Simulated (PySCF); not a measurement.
Gas-phase reaction: 4 (H2SiO)3 = 6 H3SiOH + 3 Si2O2

Energies from PySCF, thermal terms from the rigid-rotor harmonic-oscillator model, ideal gas at 1 bar. † marks an energy on the PBE0/def2-TZVP geometry and frequencies; other levels use their own. MP2 freezes the core. All species are closed-shell singlets. (H2SiO)3, H3SiOH, Si2O2: computed as isolated molecules; such fragments, hydroxides, amides, oligomers or adducts are transient or little studied in the gas. MP2 isn't extrapolated to the basis-set limit.

```json
[
 {"level": "MP2/def2-SVP†", "ΔH°(298 K), kJ": "1831"},
 {"level": "PBE/def2-TZVP†", "ΔH°(298 K), kJ": "___"},
 {"level": "PBE0/def2-SVP†", "ΔH°(298 K), kJ": "1767"},
 {"level": "PBE0/def2-TZVP", "ΔH°(298 K), kJ": "___"},
 {"level": "r2SCAN/def2-TZVP†", "ΔH°(298 K), kJ": "___"},
 {"level": "ωB97M-V/def2-TZVP†", "ΔH°(298 K), kJ": "1800"}
]
```

Question: Some entries are withheld; supply them.

Answer: 
- PBE/def2-TZVP†, ΔH°(298 K), kJ: 1644
- PBE0/def2-TZVP, ΔH°(298 K), kJ: 1798
- r2SCAN/def2-TZVP†, ΔH°(298 K), kJ: 1927
